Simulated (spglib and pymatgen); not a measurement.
```cif
data_C9Fe51Gd6
_chemical_formula_sum 'Gd6 Fe51 C9'
_space_group_name_H-M_alt 'R-3m :H'
_space_group_IT_number 166
_space_group_name_Hall '-R 3 2"'
_cell_length_a 8.66702
_cell_length_b 8.66702
_cell_length_c 12.46697
_cell_angle_alpha 90.000
_cell_angle_beta 90.000
_cell_angle_gamma 120.000
loop_
_atom_site_label
_atom_site_type_symbol
_atom_site_symmetry_multiplicity
_atom_site_Wyckoff_symbol
_atom_site_fract_x
_atom_site_fract_y
_atom_site_fract_z
_atom_site_occupancy
Gd1 Gd 6 c 0.00000 0.00000 0.33899 1
Fe1 Fe 9 d 0.50000 0.50000 0.50000 1
Fe2 Fe 18 f 0.00000 0.28450 0.00000 1
Fe3 Fe 18 h 0.50327 0.00654 0.15192 1
Fe4 Fe 6 c 0.00000 0.00000 0.09464 1
C1 C 9 e 0.00000 0.50000 0.00000 1
```

Problem. Compute the powder pattern for Cu Kα radiation (λ = 1.54184 Å).

Solution. Simulated powder pattern, Cu Kα, λ = 1.54184 Å (kinematic, ideal powder, no thermal factors, no anomalous dispersion; the 30 strongest lines at most, above 1 %, up to 2θ = 90°):

```csv
2θ (°),d (Å),I/Imax (%),hkl
21.38,4.156,4.4,(0003)
29.79,2.999,42,(1 1 -2 3)
31.07,2.878,8.7,(1 0 -1 4)
32.36,2.766,11,(2 1 -3 1)
34.74,2.582,9.4,(1 2 -3 2)
35.89,2.502,40,(3 0 -3 0)
37.51,2.398,27,(0 2 -2 4)
41.68,2.167,74,(2 2 -4 0)
42.16,2.143,100,(3 0 -3 3)+(0 3 -3 3)
43.12,2.098,17,(2 1 -3 4)
43.56,2.078,34,(0006)
43.58,2.077,18,(2 0 -2 5)
47.31,1.921,15,(2 2 -4 3)
48.61,1.873,8.7,(1 2 -3 5)
49.10,1.856,3.9,(4 0 -4 1)
55.35,1.660,7.6,(2 3 -5 2)
57.67,1.598,6.7,(0 3 -3 6)+(3 0 -3 6)
60.78,1.524,21,(1 4 -5 3)+(4 1 -5 3)
61.47,1.508,10,(2 1 -3 7)
61.53,1.507,11,(3 2 -5 4)
61.87,1.500,19,(2 2 -4 6)
68.81,1.364,14,(3 3 -6 3)
71.50,1.319,4.7,(1 1 -2 9)
73.33,1.291,6.0,(2 4 -6 4)
76.09,1.251,17,(6 0 -6 0)
77.03,1.238,6.6,(3 2 -5 7)
77.08,1.237,5.1,(5 1 -6 4)
77.41,1.233,5.0,(4 2 -6 5)
79.01,1.212,16,(3 0 -3 9)+(0 3 -3 9)
83.78,1.155,6.9,(5 2 -7 3)+(2 5 -7 3)
```

Structure: Materials Project mp-1191346, relaxed with DFT. By spglib and pymatgen, symprec 0.01 Å.
